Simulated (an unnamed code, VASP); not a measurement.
# HfTaSi2P4Cl2 (2H-HfCl2 under TaSi2P4, AA): VASP beside the unnamed code, part 3 of 3

Aim: how closely do two programs agree when they are given the same cell, functional and k mesh? The structure shown is the end of the unnamed-code relaxation below.

VASP 6.6.1 and the unnamed code.

So far: The structure; the unnamed code: relaxation, PBE with D4; VASP: single point, PBE with D4.

### Step 3. VASP: single point, PBE with D4 (continued)

Level of this step: PBE with D4, zero-moment start; plane waves and PAW (Cl, Hf_pv, P, Si, Ta_pv) (VASP).

Numbers of over 12 decimals in the logs are rounded to 6 here.

From OUTCAR (step 3):

```text
ion  position               nearest neighbor table
   1  0.333  0.667  0.373-   3 2.61   3 2.61   3 2.61
   2  0.333  0.667  0.427-   3 2.60   3 2.60   3 2.60
   3  0.000  0.000  0.400-   2 2.60   2 2.60   2 2.60   1 2.61   1 2.61   1 2.61
   4  0.000  0.000  0.478-   8 2.24   8 2.24   8 2.24
   5  0.333  0.667  0.531-   8 2.23  10 2.49  10 2.49  10 2.49
   6  0.333  0.667  0.580-   9 2.24  10 2.49  10 2.49  10 2.49
   7  0.000  0.000  0.632-   9 2.24   9 2.24   9 2.24
   8  0.333  0.667  0.495-   5 2.23   4 2.24   4 2.24   4 2.24
   9  0.333  0.667  0.616-   6 2.24   7 2.24   7 2.24   7 2.24
  10  0.000  0.000  0.555-   6 2.49   6 2.49   6 2.49   5 2.49   5 2.49   5 2.49

  LATTYP: Found a hexagonal cell.
 ALAT       =     3.4496797005
 C/A-ratio  =    17.9159719124

 Subroutine GETGRP returns: Found  6 space group operations
 (whereof  6 operations were pure point group operations)

The static configuration has the point symmetry C_3v.

 Found     19 irreducible k-points:

   k-points           NKPTS =     19   k-points in BZ     NKDIM =     19   number of bands    NBANDS=     46

   dimension x,y,z NGX =    24 NGY =   24 NGZ =  420
   dimension x,y,z NGXF=    48 NGYF=   48 NGZF=  840

   ENCUT  =  400.0 eV  29.40 Ry    5.42 a.u.   5.63  5.63100.79*2*pi/ulx,y,z

   NELECT =      63.0000    total number of electrons

 k-points in reciprocal lattice and weights: Automatic mesh
   0.00000000  0.00000000  0.00000000       0.007
   0.08333333  0.00000000  0.00000000       0.042
   0.16666667  0.00000000  0.00000000       0.042
   0.25000000 -0.00000000  0.00000000       0.042
   0.33333333  0.00000000  0.00000000       0.042
   0.41666667 -0.00000000  0.00000000       0.042
   0.50000000 -0.00000000  0.00000000       0.021
   0.08333333  0.08333333  0.00000000       0.042
   0.16666667  0.08333333  0.00000000       0.083
[...]
0.33333333  0.25000000  0.00000000       0.083
   0.33333333  0.33333333  0.00000000       0.014

 dipolmoment           0.000000      0.000000      0.085022 electrons x Angstroem

 average (electrostatic) potential at core
       1 -99.2923       2 -99.1881       3 -44.8086       4 -89.8071       5 -89.3243
       6 -89.2810       7 -89.6116       8 -91.2628       9 -91.0934      10 -43.7743

 E-fermi :  -1.4504

 spin component 1
 k-point     1 :       0.0000    0.0000    0.0000
  band No.  band energies     occupation
    ...
     27      -2.3034      1.00000
     28      -2.3034      1.00000
     29      -1.7553      0.99781
     30      -1.7553      0.99781
     31      -1.5859      0.93644
     32      -1.1860      0.00511
     33       0.0888      0.00000
     34       0.0888      0.00000
     35       0.1547      0.00000
     36       0.8461      0.00000
    ...

 k-point     2 :       0.0833    0.0000    0.0000
  band No.  band energies     occupation
    ...
     27      -2.7126      1.00000
     28      -2.4905      1.00000
     29      -1.9144      0.99991
     30      -1.9089      0.99990
     31      -1.6194      0.96628
     32      -1.1866      0.00519
     33       0.0111      0.00000
     34       0.1710      0.00000
     35       0.5190      0.00000
     36       0.7907      0.00000
    ...

 k-point     3 :       0.1667    0.0000    0.0000
  band No.  band energies     occupation
    ...
     27      -2.9979      1.00000
     28      -2.7436      1.00000
     29      -2.3315      1.00000
     30      -2.2712      1.00000
     31      -1.8067      0.99917
     32      -1.3171      0.06649
     33       0.0299      0.00000
     34       0.4322      0.00000
     35       0.7007      0.00000
     36       0.8867      0.00000
    ...

 k-point     4 :       0.2500   -0.0000    0.0000
  band No.  band energies     occupation
    ...
     28      -2.7820      1.00000
     29      -2.6799      1.00000
     30      -2.4475      1.00000
     31      -2.0902      1.00000
     32      -1.6345      0.97600
     33       0.2527      0.00000
     34       0.4809      0.00000
     35       0.6682      0.00000
     36       0.8913      0.00000
     37       0.9233      0.00000
    ...

 k-point     5 :       0.3333    0.0000    0.0000
  band No.  band energies     occupation
    ...
     28      -3.0203      1.00000
     29      -3.0179      1.00000
     30      -2.2989      1.00000
     31      -2.0526      0.99999
     32      -1.9351      0.99994
     33       0.0699      0.00000
     34       0.3447      0.00000
     35       0.8332      0.00000
     36       1.0493      0.00000
     37       1.2623      0.00000
    ...

 k-point     6 :       0.4167   -0.0000    0.0000
  band No.  band energies     occupation
    ...
     28      -3.2374      1.00000
     29      -3.1384      1.00000
     30      -2.3784      1.00000
     31      -2.1139      1.00000
     32      -1.7632      0.99813
     33      -0.1147      0.00000
     34       0.1430      0.00000
     35       0.9182      0.00000
     36       1.1699      0.00000
     37       1.4077      0.00000
    ...

  DFT-D4 for vdW energy calculation

  Edisp (eV):   -3.02073

  energy-cutoff  :      400.00
  volume of cell :      636.95
      direct lattice vectors                 reciprocal lattice vectors
     3.449679700  0.000000000  0.000000000     0.289881985  0.167363442  0.000000000
    -1.724839850  2.987510256  0.000000000     0.000000000  0.334726884  0.000000000
     0.000000000  0.000000000 61.804364621     0.000000000  0.000000000  0.016180087

 POSITION                                       TOTAL-FORCE (eV/Angst)
 -----------------------------------------------------------------------------------
     -0.00000      1.99167     23.05618         0.000000     -0.000000      0.064711
     -0.00000      1.99167     26.40270         0.000000     -0.000000     -0.072844
      0.00000      0.00000     24.73753         0.000000     -0.000000      0.000209
      0.00000      0.00000     29.56940        -0.000000     -0.000000      0.032405
     -0.00000      1.99167     32.82760         0.000000     -0.000000     -0.022592
     -0.00000      1.99167     35.82196        -0.000000      0.000000      0.023808
      0.00000      0.00000     39.08435         0.000000     -0.000000     -0.030567
     -0.00000      1.99167     30.60062        -0.000000      0.000000     -0.013078
     -0.00000      1.99167     38.05726         0.000000     -0.000000      0.018461
      0.00000      0.00000     34.32495         0.000000     -0.000000     -0.000514
 -----------------------------------------------------------------------------------
    total drift:                                0.000001     -0.000000      0.006743

  FREE ENERGIE OF THE ION-ELECTRON SYSTEM (eV)
  ---------------------------------------------------
  free  energy   TOTEN  =       -67.4377126892 eV

  energy  without entropy=      -67.4130302563  energy(sigma->0) =      -67.42537147

 vacuum level on the upper side and lower side of the slab         3.894         2.401

 total charge
# of ion       s       p       d       tot
------------------------------------------
    1        1.598   3.526   0.000   5.124
    2        1.602   3.516   0.000   5.118
    3        0.232   6.349   1.617   8.197
    4        1.061   1.498   0.000   2.560
    5        1.020   1.554   0.000   2.574
    6        1.021   1.552   0.000   2.573
    7        1.065   1.488   0.000   2.554
    8        0.743   0.905   0.000   1.648
    9        0.743   0.905   0.000   1.648
   10        0.301   6.204   2.412   8.917
--------------------------------------------------
tot          9.386  27.497   4.029  40.912

 magnetization (x)
# of ion       s       p       d       tot
------------------------------------------
    1        0.000   0.000   0.000   0.000
    2        0.000  -0.000   0.000   0.000
    3        0.000  -0.000  -0.000  -0.000
    4        0.000  -0.000   0.000  -0.000
    5        0.000   0.000   0.000   0.000
    6        0.000   0.000   0.000   0.000
    7       -0.000  -0.000   0.000  -0.000
    8       -0.000  -0.000   0.000  -0.000
    9       -0.000  -0.000   0.000  -0.000
   10       -0.000   0.000  -0.000  -0.000
--------------------------------------------------
tot          0.000   0.000  -0.000  -0.000

[... 5 further parts left out ...]
```

This run allows spin, but its moments start at zero, where symmetry between the spins tends to hold them. Its electron count is odd, so without a moment it is a metal by construction. Harder data sets than Hf_pv exist (the GW ones), and pressures, volumes and forces can shift noticeably with them.

### Step 4. Comparison

Known differences besides the potentials themselves: the unnamed code cuts the interaction across the vacuum, VASP repeats the sheet with a dipole correction; the data sets hold 81 valence electrons in the unnamed code (default PAW (the set named soft_2) files) and 63 in VASP; the cutoff is 420 eV in the unnamed code and 400 eV in VASP. Total energies have different zeros and are not compared.

Forces (eV/Å; atoms numbered as in POSCAR):

```csv
atom,"unnamed code x, y, z","VASP x, y, z"
Cl1,"0.000, 0.000, 0.001","0.000, 0.000, 0.065"
Cl2,"0.000, 0.000, -0.001","0.000, 0.000, -0.073"
Hf3,"0.000, 0.000, 0.000","0.000, 0.000, 0.000"
P4,"0.000, 0.000, -0.002","0.000, 0.000, 0.032"
P5,"0.000, 0.000, 0.003","0.000, 0.000, -0.023"
P6,"0.000, 0.000, -0.002","0.000, 0.000, 0.024"
P7,"0.000, 0.000, 0.001","0.000, 0.000, -0.031"
Si8,"0.000, 0.000, 0.001","0.000, 0.000, -0.013"
Si9,"0.000, 0.000, -0.001","0.000, 0.000, 0.018"
Ta10,"0.000, 0.000, -0.001","0.000, 0.000, -0.001"
```

The forces differ by 21 meV/Å r.m.s., where the r.m.s. force is 0.001 eV/Å in the unnamed code and 0.021 eV/Å in VASP: the cell lies near the minimum of the unnamed code, so a percentage would say little (all taken over all components).

### Step 5. Summary of results

| Property | Result |
| --- | --- |
| r.m.s. force difference (single point, PBE with D4) | 21 meV/Å |

The r.m.s. force difference is 21 meV/Å (single point, PBE with D4), beyond the 12 meV/Å picked in this series as the mark of a large difference. What causes the difference of the single point, PBE with D4 pair stays open here. How closely two codes agree says nothing of how well the functional describes the real material.

[Lines on the potential files, build, host, timing and source positions are cut from VASP's logs without a mark.]

[Logs are printed without paths, hosts, clocks, repeated set-up lines and the standing remarks that a program may print on its own settings, such as how far it seeks lower states.]

[Hosts, paths, dates, database ids (printed as entryN), source tags and the programs' standing remarks are cut or masked in the printed files.]
